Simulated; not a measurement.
Al (fcc), cell Al32, begun in the crystal structure [in the run: it stayed crystalline; mean temperature 300 K (target 300 K)]; MD at a mean temperature of 300 K and a mean pressure of 0.1 GPa, 3.3 ps sampled (in preparation the cell's shape was held), k-points: 2x2x2 mesh shifted by half a step, no spin polarisation or spin-orbit coupling.

Prepared at the same level. On the run's last frame a denser k-mesh moved the forces by 0.076 eV/Å rms, the static pressure by -0.36 GPa and the free energy by -59 meV/atom, which is about how far such values are converged. Warnings of the run: stress scf threshold loose, symmetry auto disabled.

**Question.** What first peak of g(r); Al-Al-Al angle; coordination of Al (bonds up to Al-Al 3.46 Å) does r2SCAN run with an electronic-structure code give?

**Answer.** 
- first peak of g(r) = 2.83 Å, height 6.9
- Al-Al-Al angle = mean 98°, spread 35°, most frequent near 58°
- coordination of Al (bonds up to Al-Al 3.46 Å) = 12.00 (12-fold 100 %)
